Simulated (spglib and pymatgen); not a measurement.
The cell below is in an arbitrary setting: basis, origin, orientation and order of atoms are not standard.

```
CELL_PARAMETERS angstrom
     -3.74532    -3.74532     7.52380
      0.00000     0.00000    15.04761
      0.00000     7.49064     0.00000
ATOMIC_POSITIONS crystal
  B  0.13978 0.59100 0.67087
  B  0.80694 0.25742 0.71967
  B  0.80694 0.75742 0.00445
  B  0.75814 0.11888 0.00445
  B  0.13978 0.67806 0.17087
  B  0.80694 0.84448 0.50445
  B  0.18858 0.81660 0.88609
  B  0.80694 0.34448 0.21967
  B  0.75814 0.03182 0.17087
  B  0.18858 0.31660 0.21967
  B  0.18858 0.90366 0.71967
  B  0.13978 0.17806 0.88609
  B  0.75814 0.61888 0.67087
  B  0.75814 0.53182 0.50445
  B  0.18858 0.40366 0.38609
  B  0.13978 0.09100 0.38609
  Ru 0.18060 0.30063 0.93349
  Ru 0.24256 0.01965 0.72625
  Ru 0.18060 0.42761 0.66429
  Ru 0.24256 0.64663 0.93349
  Ru 0.76612 0.63485 0.95705
  Ru 0.76612 0.00787 0.45705
  Ru 0.24256 0.14663 0.22625
  Ru 0.76612 0.13485 0.72625
  Ru 0.70416 0.28885 0.95705
  Ru 0.70416 0.78885 0.66429
  Ru 0.76612 0.50787 0.22625
  Ru 0.18060 0.80063 0.16429
  Ru 0.18060 0.92761 0.43349
  Ru 0.24256 0.51965 0.43349
  Ru 0.70416 0.41583 0.45705
  Ru 0.70416 0.91583 0.16429
  Sm 0.47336 0.34274 0.19527
  Sm 0.47336 0.09274 0.69527
  Sm 0.47336 0.59274 0.69527
  Sm 0.47336 0.84274 0.19527
```

Q: Determine the space group and list the independent atoms.

A: Tetragonal, point group 4/mmm, Pearson symbol tI72; the primitive cell holds 36 atoms. Sites, in one of the equivalent choices of origin:

Space group I4₁/acd, origin choice 1 (No. 142); a = b = 7.491 Å, c = 15.048 Å, α = β = γ = 90.00°

```json
[
 {"atom": "Sm", "site": "8b", "symmetry": "2.22", "x": "0.0000", "y": "0.0000", "z": "0.2500"},
 {"atom": "B", "site": "32g", "symmetry": "1", "x": "0.1668", "y": "0.3576", "z": "0.1685"},
 {"atom": "Ru", "site": "32g", "symmetry": "1", "x": "0.1154", "y": "0.1464", "z": "0.0615"}
]
```

The structure is the DFT-relaxed one (GGA, GGA+U or r2SCAN) of Materials Project entry mp-1199012. Analysis: spglib and pymatgen, 0.01 Å.
